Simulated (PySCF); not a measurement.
Gas-phase reaction: 2 NH₃ ⇌ N₂ + 6 H

Method: PySCF energies plus ideal-gas RRHO corrections (1 bar). The comparison is the NASA 1993 polynomial table, which mixes measured and estimated data. † marks an energy on the PBE0/def2-TZVP geometry and frequencies; other levels use their own. CCSD(T) freezes the core. 6-31G* has spherical d functions here. Open shells (unrestricted): H (multiplicity 2); the rest are closed-shell singlets. B3LYP is the form with VWN-RPA correlation. For this reaction the table lies outside the span of B3LYP, CCSD(T), M06-2X, MP2, PBE0, r2SCAN, ωB97M-V, ωB97X-V in their largest bases here; which side is off was not settled. CCSD(T) isn't extrapolated to the basis-set limit; its ΔH°(298 K) is 1275.5 kJ in def2-SVP and 1372.1 kJ in def2-TZVPP. The harmonic model lacks anharmonicity and excited electronic states, which grow with temperature; levels with a mode under 35 cm⁻¹ are left out.

```csv
level,"ΔH°(298 K), kJ",minus table,"ΔG°(800 K), kJ"
table,1399.9,-,983.0
B3LYP/6-31G*,1358.6,-41.3,940.2
B3LYP/def2-TZVP†,1395.8,-4.1,978.0
CCSD(T)/def2-TZVPP†,1372.1,-27.8,954.3
HF/6-31G*,990.7,-409.2,571.5
HF/def2-TZVP†,1036.4,-363.5,618.6
PBE/def2-SVP,1318.7,-81.2,901.4
PBE0/def2-QZVP†,1384.9,-15.0,967.1
PBE0/def2-TZVP,1365.5,-34.4,947.6
r2SCAN/def2-TZVP†,1382.0,-17.9,964.1
ωB97M-V/def2-TZVP†,1381.5,-18.4,963.6
```
